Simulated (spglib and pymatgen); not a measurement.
**SmGaSb$_{2}$: a form to analyse**

Data:

```
SmGaSb2
1.0
    2.16771   -11.22476     0.00000
    2.16771    11.22476     0.00000
    0.00000     0.00000     4.37271
Sm Ga Sb
2 2 4
Direct
  0.86272   0.13728   0.75000
  0.13728   0.86272   0.25000
  0.15837   0.15837   0.50000
  0.84163   0.84163   0.00000
  0.24978   0.75022   0.75000
  0.75022   0.24978   0.25000
  0.40768   0.59232   0.25000
  0.59232   0.40768   0.75000
```

**Question.** Reduce this cell to its standard setting and name the space group.

**Answer.** Orthorhombic, point group 222, Pearson symbol oS16; the primitive cell holds 8 atoms. Sites, in one of the equivalent choices of origin:

Space group C222₁ (No. 20); a = 4.335 Å, b = 22.450 Å, c = 4.373 Å, α = β = γ = 90.00°

| atom | site | symmetry | x | y | z |
|---|---|---|---|---|---|
| Sm | 4b | .2. | 0.0000 | 0.1373 | 0.7500 |
| Ga | 4a | 2.. | 0.8416 | 0.0000 | 0.0000 |
| Sb | 4b | .2. | 0.0000 | 0.2498 | 0.2500 |
| Sb | 4b | .2. | 0.0000 | 0.5923 | 0.2500 |

Structure: Materials Project mp-10393, relaxed with DFT. (spglib and pymatgen; tolerance 0.01 Å.)
